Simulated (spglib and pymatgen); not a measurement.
Total pair distribution g(r) of the ideal crystal, all pairs weighted alike, broadened by a Gaussian of σ = 0.08 Å:

(r (Å), g(r)): (1.0, 0.00); (1.1, 0.01); (1.2, 0.23); (1.3, 1.70); (1.4, 2.70); (1.5, 0.92); (1.6, 0.07); (1.7, 0.00); (1.8, 0.00); (1.9, 0.00); (2.0, 0.00); (2.1, 0.00); (2.2, 0.12); (2.3, 0.88); (2.4, 2.08); (2.5, 2.29); (2.6, 1.70); (2.7, 1.10); (2.8, 0.92); (2.9, 0.90); (3.0, 0.98); (3.1, 1.17); (3.2, 1.19); (3.3, 1.08); (3.4, 0.90); (3.5, 0.87); (3.6, 0.92); (3.7, 0.84); (3.8, 0.66); (3.9, 0.60); (4.0, 0.61); (4.1, 1.04); (4.2, 1.44); (4.3, 1.67); (4.4, 1.63); (4.5, 1.02); (4.6, 0.58); (4.7, 0.87); (4.8, 1.10); (4.9, 0.91); (5.0, 0.67); (5.1, 0.96); (5.2, 1.32); (5.3, 1.15); (5.4, 1.06); (5.5, 0.96); (5.6, 0.90); (5.7, 1.00); (5.8, 0.93); (5.9, 0.79); (6.0, 0.94)

Q: To which candidate does the pair distribution belong?
A) Na2Al2B2O7, P-31c (No. 163), a = b = 4.8726 Å, c = 15.5945 Å, α = β = 90.00°, γ = 120.00°
B) NaLa(CO3)2, Pmc2₁ (No. 26), a = 5.2156 Å, b = 6.5042 Å, c = 7.2839 Å, α = β = γ = 90.00°
C) Na3La2(BO3)3, Amm2 (No. 38), a = 5.1831 Å, b = 11.3865 Å, c = 7.3549 Å, α = β = γ = 90.00°
D) NaLa2TaO6, P2₁/c (No. 14), a = 5.7244 Å, b = 6.0215 Å, c = 9.9913 Å, α = γ = 90.00°, β = 123.99°

A: C, Na3La2(BO3)3, Amm2 (No. 38), a = 5.1831 Å, b = 11.3865 Å, c = 7.3549 Å, α = β = γ = 90.00°

Other candidates: NaLa2TaO6, DFT-relaxed, Materials Project mp-13019; Na2Al2B2O7, DFT-relaxed, Materials Project mp-554041; NaLa(CO3)2, DFT-relaxed, Materials Project mp-559868.

Coordinates from mp-560129 of the Materials Project (computed, not measured). By spglib and pymatgen, symprec 0.01 Å.
